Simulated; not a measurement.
## Stack of HfSi2P4 under Y2NO2 MXene, upper layer turned by 180° in a perpendicular field

Aim: how the stack of HfSi2P4 under Y2NO2 MXene, upper layer turned by 180° screens a field along its normal, and what the field does to its bands. A positive field points along +c.

Calculated with an electronic-structure code; plane-wave DFT, PBE-D3(BJ), built-in PAW.

Report form: the programs' logs are mostly left out.

**1. The starting structure**

The cell holds 12 atoms: 4 P, 2 Si, 1 Hf, 2 O, 2 Y and 1 N. Its edges and angles: a = 3.443 Å, b = 3.443 Å, c = 65.571 Å, α = 90.0°, β = 90.0°, γ = 120.0°. Regions: layer 1: HfSi2P4, 7 atoms (4 P, 2 Si and 1 Hf); layer 2: Y2NO2 MXene, 5 atoms (2 O, 2 Y and 1 N). Vacuum lies along c.

**2. Relaxation**

The starting cell is a guess, so the in-plane lattice and the atoms are relaxed first, with the slab cut off from its images along the normal.

Contents of input.yaml:

```yaml
crystal:
  lattice:
    - [3.44313, 0.0, 0.0]
    - [-1.721565, 2.9818380485, 0.0]
    - [0.0, 0.0, 65.5708386472]
  atoms:
    - { symbol: P, position: [0.0, 0.0, 0.3683039671] }
    - { symbol: Si, position: [0.3333333333, 0.6666666667, 0.3781320821] }
    - { symbol: P, position: [0.3333333333, 0.6666666667, 0.4103110208] }
    - { symbol: Hf, position: [0.0, 0.0, 0.4360744062] }
    - { symbol: P, position: [0.3333333333, 0.6666666667, 0.4618377916] }
    - { symbol: Si, position: [0.3333333333, 0.6666666667, 0.4940167304] }
    - { symbol: P, position: [0.0, 0.0, 0.5038448453] }
    - { symbol: O, position: [0.0, 0.0, 0.550359425] }
    - { symbol: "Y", position: [0.6666666667, 0.3333333333, 0.5705305159], spin: 1.0 }
    - { symbol: "N", position: [0.3333333333, 0.6666666667, 0.5910277289] }
    - { symbol: "Y", position: [0.0, 0.0, 0.6115249419], spin: 1.0 }
    - { symbol: O, position: [0.6666666667, 0.3333333333, 0.6316960329] }
  periodic: [true, true, false]
magnetization:
  spin_polarized: true
kpoints:
  mp_grid: { grid: [12, 12, 1] }
hamiltonian:
  xc: pbe
  dispersion: d3bj
scf:
  occupations: { method: fermi_dirac, width: 0.05 }
  convergence: { dr2_threshold: 1.0e-09 }
relax:
  f_tol: 0.004
  max_steps: 90
  cell: {}
output:
  write_potential: true
  write_density: true
  volumetric_format: npy
```

Run with:

```console
$ dft run input.yaml --threads 4 --pin off --max-ram 12288MiB --backend cpu --events-out ev --progress --plain --runs-dir out
```

It took 10 min on 4 threads of Intel Xeon Platinum 8375C at 2.90GHz (Ice Lake), shared host; peak memory 2.2 GiB; 39 min of CPU time.

Relaxation path:

```
step  energy less that of the first step (eV)  largest force component (eV/Å)  volume (Å³)
   1                                   0.0000                          4.5332       673.21
   2                                  -3.1272                          2.0557       682.34
   3                                  -3.8408                          0.2726       694.62
   4                                  -3.9148                          0.2365       715.15
   5                                  -3.9201                          0.0467       714.58
   6                                  -3.9202                          0.0214       714.78
   7                                  -3.9202                          0.0034       714.80
  8*                                  -3.9402                          0.0032       714.80
   9                                  -3.9400                          0.0044       716.17
  10                                  -3.9400                          0.0050       716.20
  11                                  -3.9400                          0.0002       716.20
 12*                                  -3.9404                          0.0002       716.20
```

Relaxation steps marked * repeat the geometry before them on a plane-wave basis chosen anew for their cell, so energy and pressure can jump there.

The run keeps the 6 symmetry operations that it works with, so distortions that break them were not tested.

```csv
cell as run,before,after,change
a (Å),3.443,3.551,+3.1 %
b (Å),3.443,3.551,+3.1 %
```

The atoms that moved most (Å, along periodic axes as changes of fractional coordinates times the final cell, across vacuum about the mean position):

```
atom     dx     dy      dz  length
  O8  0.000  0.000   0.497   0.497
  P1  0.000  0.000  -0.404   0.404
 O12  0.000  0.000  -0.290   0.290
 Y11  0.000  0.000   0.287   0.287
  P7  0.000  0.000   0.247   0.247
  P5  0.000  0.000  -0.222   0.222
 N10  0.000  0.000   0.103   0.103
 Si6  0.000  0.000  -0.097   0.097
```

This step gave:

```yaml
energy_at_zero_smearing: -29244.2620 eV
total_moment: -0.9301 μB
```

Site moment by atom:

| atom | site moment (μB) |
| --- | --- |
| P1 | 0.000 |
| Si2 | 0.000 |
| P3 | 0.000 |
| Hf4 | 0.000 |
| P5 | 0.000 |
| Si6 | 0.000 |
| P7 | -0.001 |
| O8 | -0.112 |
| Y9 | 0.000 |
| N10 | -0.632 |
| Y11 | 0.000 |
| O12 | -0.108 |

The lattice constant a goes from 3.443 to 3.551 Å.

**3. Single point, field 0**

A sawtooth potential applies the field, turning back in the middle of the vacuum. With the dipole correction the typed value is the field outside the slab. The induced dipole is small, so the SCF threshold is tight.

The cell differs from the one that the last finished run ended in (c 65.571 → 35.386 Å).

Contents of input.yaml:

```yaml
crystal:
  lattice:
    - [3.5513752332, 0.0, 0.0]
    - [-1.7756876166, 3.0755811704, 0.0]
    - [0.0, 0.0, 35.3855039717]
  atoms:
    - { symbol: P, position: [0.0, 0.0, 0.254341439] }
    - { symbol: Si, position: [0.3333333333, 0.6666666667, 0.282385656] }
    - { symbol: P, position: [0.3333333333, 0.6666666667, 0.3453252498] }
    - { symbol: Hf, position: [0.0, 0.0, 0.3891728113] }
    - { symbol: P, position: [0.3333333333, 0.6666666667, 0.4328024784] }
    - { symbol: Si, position: [0.3333333333, 0.6666666667, 0.4959682822] }
    - { symbol: P, position: [0.0, 0.0, 0.5238987102] }
    - { symbol: O, position: [0.0, 0.0, 0.6171666817], spin: -0.11 }
    - { symbol: "Y", position: [0.6666666667, 0.3333333333, 0.6391753594] }
    - { symbol: "N", position: [0.3333333333, 0.6666666667, 0.681385856], spin: -0.63 }
    - { symbol: "Y", position: [0.0, 0.0, 0.7245616309] }
    - { symbol: O, position: [0.6666666667, 0.3333333333, 0.745658561], spin: -0.11 }
magnetization:
  spin_polarized: true
kpoints:
  mp_grid: { grid: [18, 18, 1] }
  band_path:
    path: [[0, 0, 0], [0.5, 0, 0], [0.33333333, 0.33333333, 0], [0, 0, 0]]
    npoints: 16
hamiltonian:
  xc: pbe
  dispersion: d3bj
scf:
  occupations: { method: fermi_dirac, width: 0.02585 }
  convergence: { dr2_threshold: 1.0e-10 }
efield:
  axis: 3
  dipole_correction: true
  ramp_position: 0.97
  ramp_width: 0.06
  amplitude: 0
output:
  dos: { projected: true, e_range: [-6, 5] }
  bader: true
  write_potential: true
  write_density: true
  volumetric_format: npy
  elf: true
```

The job ended after 2 min (4 threads; peak memory 2.1 GiB; 8 min of CPU time).

Numbers from this step:

- energy at zero smearing: -29244.2682 eV
- total moment: -0.9445 μB
- work function, upper face: 6.264 eV
- work function, lower face: 5.485 eV
- dipole along the normal: -0.04702 e·Å
- step between the vacuum levels: 0.7789 eV

Running mean over a fixed 2.5 Å (it still follows the layers) of the planar mean; the ramp of the sawtooth is left out. Electron's electrostatic potential energy less the Fermi level against z:

```csv
z (Å),electron's electrostatic potential energy less the Fermi level (eV)
4,5.49
5,5.48
6,5.45
7,4.79
8,-0.260
9,-6.55
10,-6.98
11,-4.06
12,-3.92
13,-8.07
14,-7.93
15,-6.32
16,-3.49
17,-4.78
18,-7.93
19,-3.78
20,2.57
21,0.746
22,-5.32
23,-7.04
24,-4.17
25,-6.44
26,-6.03
27,-0.621
28,5.36
29,6.23
30,6.26
31,6.26
```

The density of states has structure finer than the step of the table below, so its rows give means over 0.2 eV, whole bins alone (the curve runs from -6 to 1.99 eV). Peaks (eV: height): total -2.50: 15.0, -1.92: 21.8, -1.84: 23.9, -1.73: 18.2, -0.87: 13.7, -0.65: 19.8, -0.29: 13.2; up -2.58: 7.82, -1.84: 11.3, -1.73: 11.6, -1.67: 11.0, -1.26: 6.73, -0.43: 8.23, -0.29: 11.5; down -2.66: 8.00, -2.50: 9.14, -1.92: 15.5, -1.84: 12.6, -0.87: 8.32, -0.65: 17.6, -0.57: 8.26.

Table of density of states by energy, zero at the Fermi level; means over each step; values in states/eV a cell:

```csv
energy (eV),total,up,down
-5.8,0.376,0.188,0.188
-5.6,0.367,0.184,0.184
-5.4,0.368,0.184,0.184
-5.2,0.795,0.397,0.398
-5.0,1.33,0.667,0.668
-4.8,4.05,2.00,2.05
-4.6,4.41,2.21,2.21
-4.4,2.44,1.22,1.22
-4.2,3.87,1.94,1.93
-4.0,5.04,2.51,2.53
-3.8,4.49,2.24,2.25
-3.6,2.64,1.31,1.33
-3.4,5.26,2.51,2.75
-3.2,4.31,1.42,2.89
-3.0,6.84,2.89,3.95
-2.8,7.63,4.00,3.63
-2.6,10.4,4.87,5.51
-2.4,10.3,5.13,5.13
-2.2,11.0,5.28,5.72
-2.0,15.1,5.45,9.66
-1.8,16.5,8.90,7.61
-1.6,11.8,7.20,4.57
-1.4,7.00,4.06,2.94
-1.2,6.96,2.91,4.06
-1.0,8.89,4.09,4.80
-0.8,9.50,3.54,5.95
-0.6,11.3,2.73,8.59
-0.4,8.11,4.87,3.24
-0.2,6.05,4.72,1.33
0.0,3.90,3.24,0.667
0.2,3.05,2.43,0.617
0.4,3.64,2.74,0.902
0.6,2.88,1.50,1.38
0.8,2.10,1.02,1.09
1.0,0.878,0.451,0.427
1.2,0.532,0.266,0.266
1.4,0.607,0.303,0.304
1.6,1.34,0.670,0.671
1.8,1.35,0.677,0.677
```

Projected DOS per atom over height of the atomic layer and energy from the Fermi level. Layers: P Si P Hf P Si P O Y N Y O from below.

Ten even steps from '_' (0.00 states/eV) to '@' (3.78 states/eV), each cell a mean:
```
________________________
________________________
______..________________
______==________________
______::__________::____
______..__________++____
____....::____::__**__::
..__--::--__..::__**__--
::__--::::__::..__..__..
::__......__..--__....++
--__::....__::@@::--::@@
::__......__::##::..::++
........::..::==::....==
::..........::::....__..
..............__________
..........__..__________
........::....__________
____..__....____________
..::..........__________
________________________
________________________
________________________
```
Columns: height of the atomic layer (Å) from 9 to 26.4 (not evenly spaced); rows upwards: energy from the Fermi level (eV) from -5.96 to 1.96.

Projected DOS per atom, spin up over height of the atomic layer and energy from the Fermi level. Layers: P Si P Hf P Si P O Y N Y O from below.

Ten even steps from '_' (0.00 states/eV) to '@' (2.00 states/eV), each cell a mean:
```
________________________
________________________
______..________________
______==________________
______::__________==____
______..______..__%%__..
____......____::..##..::
..__--::--__..____..____
::__--::::__::..______..
::__......__..==__....##
--__......__::@@::..::@@
..__......__::**::....++
..............==......--
............::::....__..
..............__________
..........__..__________
..............__________
____..__..______________
..............__________
________________________
________________________
________________________
```
Columns: height of the atomic layer (Å) from 9 to 26.4 (not evenly spaced); rows upwards: energy from the Fermi level (eV) from -5.96 to 1.96.

Projected DOS per atom, spin down over height of the atomic layer and energy from the Fermi level. Layers: P Si P Hf P Si P O Y N Y O from below.

Values in states/eV, 22 rows by 12 columns, each cell a mean:
```
0.11 0.14 0.01 0.02 0.01 0.15 0.12 0.00 0.00 0.00 0.00 0.00
0.08 0.09 0.01 0.06 0.01 0.06 0.05 0.00 0.00 0.00 0.00 0.00
0.02 0.01 0.02 0.21 0.02 0.01 0.02 0.00 0.00 0.00 0.00 0.00
0.06 0.06 0.06 0.81 0.06 0.06 0.07 0.00 0.00 0.00 0.00 0.00
0.03 0.04 0.07 0.56 0.07 0.04 0.03 0.00 0.00 0.00 0.00 0.00
0.02 0.01 0.12 0.21 0.12 0.01 0.02 0.02 0.01 0.16 0.01 0.02
0.07 0.01 0.36 0.29 0.40 0.02 0.18 0.39 0.06 0.89 0.06 0.22
0.22 0.02 0.64 0.52 0.65 0.04 0.34 0.93 0.22 2.33 0.21 1.07
0.44 0.05 0.62 0.48 0.58 0.06 0.45 0.28 0.09 0.56 0.10 0.50
0.48 0.11 0.31 0.30 0.33 0.11 0.33 0.44 0.08 0.24 0.10 0.50
0.71 0.16 0.40 0.32 0.34 0.17 0.52 1.59 0.44 0.77 0.55 1.95
0.37 0.16 0.32 0.22 0.33 0.16 0.42 1.45 0.45 0.48 0.42 1.19
0.36 0.21 0.37 0.23 0.39 0.22 0.40 0.99 0.40 0.43 0.37 0.84
0.37 0.29 0.24 0.25 0.25 0.30 0.39 0.46 0.26 0.39 0.20 0.31
0.31 0.25 0.24 0.24 0.25 0.25 0.30 0.27 0.18 0.28 0.15 0.21
0.25 0.20 0.30 0.24 0.29 0.19 0.23 0.01 0.00 0.00 0.00 0.00
0.27 0.26 0.36 0.29 0.38 0.27 0.27 0.01 0.00 0.00 0.00 0.00
0.17 0.19 0.30 0.18 0.28 0.20 0.18 0.00 0.00 0.00 0.00 0.00
0.36 0.38 0.37 0.23 0.35 0.35 0.33 0.00 0.00 0.00 0.00 0.00
0.12 0.12 0.04 0.02 0.04 0.10 0.11 0.00 0.00 0.00 0.00 0.00
0.04 0.03 0.01 0.01 0.02 0.03 0.04 0.00 0.00 0.00 0.00 0.00
0.04 0.03 0.01 0.01 0.01 0.04 0.04 0.00 0.00 0.00 0.00 0.00
```
Columns: height of the atomic layer (Å) from 9 to 26.4 (not evenly spaced); rows upwards: energy from the Fermi level (eV) from -5.96 to 1.96.

Deep bands are left out, so band numbers here count from the lowest band kept and differ from the log's. The electronic bands at the labelled points (eV, zero at the Fermi level; # counts the bands kept):

| point | up #17 | up #20 | up #21 | up #22 | down #18 | down #19 | down #20 | down #21 |
| --- | --- | --- | --- | --- | --- | --- | --- | --- |
| Γ | 0.11 | 0.57 | 0.57 | 0.87 | -0.01 | -0.01 | 0.16 | 0.16 |
| halfway | -0.73 | 0.07 | 0.37 | 0.47 | -0.73 | -0.54 | -0.47 | -0.46 |
| M | -1.02 | -0.11 | -0.05 | -0.02 | -1.00 | -0.66 | -0.65 | -0.10 |
| halfway | -1.22 | -0.27 | -0.10 | 0.74 | -1.13 | -0.85 | -0.66 | -0.52 |
| K | -1.24 | -0.30 | -0.23 | 1.43 | -1.30 | -0.79 | -0.65 | -0.38 |
| halfway | -0.86 | -0.13 | 0.34 | 0.59 | -0.82 | -0.71 | -0.66 | -0.49 |
| Γ | 0.11 | 0.57 | 0.57 | 0.87 | -0.01 | -0.01 | 0.16 | 0.16 |

Spin density in the ca plane at fractional y = 1.000, with atoms of P and Hf and O and Y within 0.2 Å of it.

Ten even steps from '0' (-0.15 e/Å³) to '9' (0.00 e/Å³), each cell a mean:
```
99999999999999999514899999999999999999999999
99999999999999999888999999999999999999999999
99999999999999999999999999999999999999999999
99999999999999999999999888999999999999999999
99999999999999999999999888899999999999999999
99999999999999999999999999999999999999999999
99999999999999999999999999999999999999999999
99999999999999999757999999999999999999999999
99999999999999998402899999999999999999999999
```
Columns run along c (16.0 Å, from fractional 0.43 to 0.89 of the cell), rows up along a (3.6 Å). Atoms in or near the plane, at fractional coordinates: P at (0.52, 0.00), O at (0.62, 0.00), Y at (0.72, 0.00).

Valence density in the ca plane at fractional y = 1.000, with atoms of P and Hf and O and Y within 0.2 Å of it. It is the smooth field of the valence electrons, not physical close to the nuclei.

Ten steps, logarithmic in the rise over the least value, from '0' (0 e/Å³) to '9' (11 e/Å³), each cell a mean:
```
95211001234324321125787421012577763100000000
63211101233443310013454311111356642000000000
32222111223332100001222221122223321100000000
22332211222221000000112322222111222100000000
22332211222211000000012332222211222100000000
22322111223221100000122222222112222100000000
43221111223333210012343211111234431000000000
84211001234434321024675311112467752100000000
96211001233213421125897421012577763100000000
```
Columns run along c (16.0 Å, from fractional 0.40 to 0.85 of the cell), rows up along a (3.6 Å). Atoms in or near the plane, at fractional coordinates: P at (0.52, 0.00), O at (0.62, 0.00), Y at (0.72, 0.00).

ELF in the ca plane at fractional y = 1.000, with atoms of P and Hf and O and Y within 0.2 Å of it. It is the smooth field of the valence electrons, not physical close to the nuclei.

Ten even steps from '0' (0.00) to '9' (0.96), each cell a mean:
```
00002589996016631001114888611100035630499503
00001368998778741013422576323321136887898302
00000024677788742246763111257642236887775101
00000000112456543457886312688764345654321000
00000000001245544457887423688764444543100000
00000001345677643356875211478753246776543000
00000246888888741125642343235531136888887301
00002579998357641012213788512210036763699403
00013689995004531000005888610000025510299503
```
Columns run along c (16.0 Å, from fractional 0.14 to 0.59 of the cell), rows up along a (3.6 Å). Atoms in or near the plane, at fractional coordinates: P at (0.25, 0.00), Hf at (0.39, 0.00), P at (0.52, 0.00).

The work function of the upper face is 6.26 eV.

**4. Atoms held, field 0.03 V/Å**

input.yaml: that of step 3 with these lines changed.

```diff
@@ -36,6 +36,4 @@
   ramp_width: 0.06
-  amplitude: 0
+  amplitude: 0.03
 output:
-  dos: { projected: true, e_range: [-6, 5] }
-  bader: true
   write_potential: true
@@ -43,2 +41 @@
   volumetric_format: npy
-  elf: true
```

Wall time 94 s (4 threads); peak memory 2.1 GiB.

The dipole is -0.0129 e·Å, 0.0341 e·Å from its value without field.

**5. Atoms held, field -0.03 V/Å**

input.yaml: that of step 4 with these lines changed.

```diff
@@ -36,3 +36,3 @@
   ramp_width: 0.06
-  amplitude: 0.03
+  amplitude: -0.03
 output:
```

It took 98 s on 4 threads; peak memory 2.1 GiB.

The dipole is -0.0812 e·Å, -0.0341 e·Å from its value without field.

**6. Single point, field 0.15 V/Å**

input.yaml: that of step 5 with these lines changed.

```diff
@@ -34,5 +34,5 @@
   dipole_correction: true
-  ramp_position: 0.97
-  ramp_width: 0.06
-  amplitude: -0.03
+  ramp_position: 0.9676
+  ramp_width: 0.0672
+  amplitude: 0.15
 output:
```

Run time: 1.7 min. Hardware: 4 threads; peak memory 2.1 GiB.

The dipole is 0.124 e·Å, 0.171 e·Å from its value without field.

**7. Atoms held, field 0.25 V/Å**

input.yaml: that of step 6 with these lines changed.

```diff
@@ -36,3 +36,3 @@
   ramp_width: 0.0672
-  amplitude: 0.15
+  amplitude: 0.25
 output:
```

It took 95 s on 4 threads; peak memory 2.2 GiB.

The dipole is 0.237 e·Å, 0.284 e·Å from its value without field.

**8. Atoms held, field -0.25 V/Å**

input.yaml: that of step 7 with these lines changed.

```diff
@@ -36,4 +36,6 @@
   ramp_width: 0.0672
-  amplitude: 0.25
+  amplitude: -0.25
 output:
+  dos: { projected: true, e_range: [-6, 5] }
+  bader: true
   write_potential: true
@@ -41 +43,2 @@
   volumetric_format: npy
+  elf: true
```

Elapsed: 2.1 min, on 4 threads; peak memory 2.2 GiB; 8.3 min of CPU time.

The dipole is -0.331 e·Å, -0.284 e·Å from its value without field.

[end of part 1 of 2]

[Logs are printed without paths, hosts, clocks, repeated set-up lines and the standing remarks that a program may print on its own settings, such as how far it seeks lower states.]

[Hosts, paths, dates, database ids (printed as entryN), source tags and the programs' standing remarks are cut or masked in the printed files.]

[Maps of the electrostatic potential energy from the program leave out the sawtooth potential of an applied field or a dipole correction, so their vacuum need not be flat; planar profiles and work functions include it.]

[The density of states shown here was stored with 400 of the rows of the run's finer table, so its peaks can read low, often by over a quarter, or be missed, and its means over a window can be off by a tenth or more.]
